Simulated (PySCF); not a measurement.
Gas-phase reaction: B(OH)₃ + F₂ → BF(OH)₂ + HOF

Energies from PySCF, thermal terms from the rigid-rotor harmonic-oscillator model, ideal gas at 1 bar. † marks an energy on the PBE0/def2-TZVP geometry and frequencies; other levels use their own. MP2 and CCSD(T) freeze the core. 6-31G* has spherical d functions here. All species are closed-shell singlets. B3LYP is the form with VWN-RPA correlation. BF(OH)₂: computed as isolated molecules; such fragments, hydroxides, amides, oligomers or adducts are transient or little studied in the gas. MP2 isn't extrapolated to the basis-set limit; its ΔH°(298 K) is -135.0 kJ in def2-SVP and -139.1 kJ in def2-TZVPP. CCSD(T) isn't extrapolated to the basis-set limit; its ΔH°(298 K) is -130.2 kJ in def2-SVP and -134.1 kJ in def2-TZVPP. The harmonic model lacks anharmonicity and excited electronic states, which grow with temperature; levels with a mode under 35 cm⁻¹ are left out. Internal rotation in B(OH)₃, BF(OH)₂ is treated as a harmonic vibration of one conformer, which makes the entropy rough.

```
level                ΔE electronic, kJ  ΔH°(298 K), kJ  ΔS°(298 K), J/K  ΔG°(1200 K), kJ
-------------------  -----------------  --------------  ---------------  ---------------
B3LYP/def2-TZVP†                  -138            -138               30             -171
CCSD(T)/def2-SVP†                 -129            -130               30             -163
CCSD(T)/def2-TZVPP†               -133            -134               30             -166
HF/6-31G*                         -153            -153               30             -186
MP2/def2-TZVPP†                   -138            -139               30             -171
PBE0/def2-QZVP†                   -137            -138               30             -171
PBE0/def2-TZVP                    -136            -137               30             -169
```
ΔH° is lowest at HF/6-31G* and highest at CCSD(T)/def2-SVP†. No reference value is set beside these.
